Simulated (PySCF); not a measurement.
Gas-phase reaction: 2 Zn + C2F4 → 2 ZnF2 + 2 C

Computed with PySCF and rigid-rotor harmonic-oscillator thermochemistry at 1 bar. † marks an energy on the PBE0/def2-TZVP geometry and frequencies. Open shells (unrestricted): C (multiplicity 3); the rest are closed-shell singlets. Spin-orbit splitting is ignored; it lowers the true energy and changes the entropy of C. B3LYP is the form with VWN-RPA correlation. Zn: all electrons, no relativistic terms.

PBE0/def2-SVP† gives ΔH°(298 K) = 1002 kJ.

Problem. What do r2SCAN/def2-TZVP†, B3LYP/def2-TZVP†, LDA/def2-TZVP† give?

Solution. r2SCAN/def2-TZVP†: 864 kJ; B3LYP/def2-TZVP†: 901 kJ; LDA/def2-TZVP†: 1174 kJ. For scale, ΔH°(298 K) is 1002 kJ at this level, 883 kJ at ωB97M-V/def2-TZVP†, and runs from 402 to 1174 kJ over the 19 levels computed.
